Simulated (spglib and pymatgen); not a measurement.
## Rb₂LiMoCl₆ structure problem

An unreduced description of a crystal follows.

```cif
data_Cl6LiMoRb2
_chemical_formula_sum 'Cl6 Li1 Mo1 Rb2'
_space_group_name_H-M_alt 'P 1'
_space_group_IT_number 1
_cell_length_a 12.45921
_cell_length_b 7.19333
_cell_length_c 17.61998
_cell_angle_alpha 90.000
_cell_angle_beta 19.471
_cell_angle_gamma 73.221
loop_
_space_group_symop_operation_xyz
  'x, y, z'
loop_
_atom_site_label
_atom_site_type_symbol
_atom_site_fract_x
_atom_site_fract_y
_atom_site_fract_z
_atom_site_occupancy
Cl1 Cl 0.38528 0.37764 0.05940 1
Cl2 Cl 0.89982 0.37764 0.54486 1
Cl3 Cl 0.89982 0.86310 0.54486 1
Cl4 Cl 0.92890 0.86310 0.03032 1
Cl5 Cl 0.92890 0.34856 0.03032 1
Cl6 Cl 0.44344 0.34856 0.51578 1
Li1 Li 0.41436 0.86310 0.28759 1
Mo1 Mo 0.41436 0.86310 0.78759 1
Rb1 Rb 0.41436 0.86310 0.03759 1
Rb2 Rb 0.41436 0.86310 0.53759 1
```

Q: What is the symmetry of this crystal? Give space group, standard cell and sites.

A: Cubic, point group m-3m, Pearson symbol cF40; the primitive cell holds 10 atoms. Sites, in one of the equivalent choices of origin:

Space group Fm-3m (No. 225); a = 10.173 Å, b = 10.173 Å, c = 10.173 Å, α = 90.00°, β = 90.00°, γ = 90.00°

| atom | site | symmetry | x | y | z |
|---|---|---|---|---|---|
| Rb | 8c | -43m | 0.2500 | 0.2500 | 0.2500 |
| Li | 4b | m-3m | 0.5000 | 0.5000 | 0.5000 |
| Mo | 4a | m-3m | 0.0000 | 0.0000 | 0.0000 |
| Cl | 24e | 4m.m | 0.0000 | 0.0000 | 0.2427 |

Coordinates from mp-1110668 of the Materials Project (computed, not measured). Worked out with spglib and pymatgen to 0.01 Å.
